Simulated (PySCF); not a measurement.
All values below come from TPSSh-D3(BJ)/def2-TZVP // PBE-D3(BJ)/def2-SVP run with PySCF 2.14.0. All species are isolated molecules in the gas phase. One relaxed conformer stands for a flexible species; it need not be the lowest. 

Reference species: [Zr(OH)(H)3] (neutral, multiplicity 1).

```json
{
  "coordination_number": "4",
  "HOMO": "-7.45 eV",
  "LUMO": "-2.17 eV",
  "mean_distance_from_the_central_atom_to_its_bonded_neighbours": "1.874 Å"
}
```

After one change: the coordination number stays essentially unchanged; the HOMO drops by 0.06 eV; the LUMO goes up by 1.97 eV; the mean distance from the central atom to its bonded neighbours goes up by 0.065 Å.

Task: Name the change that produced these shifts. The new species is one of these.
A) [Zr(OH)2(H)2]
B) [Zr(OH)3(H)]
C) [Zr(OH)4]
D) [Zr(H)4]

Result: C, [Zr(OH)4]
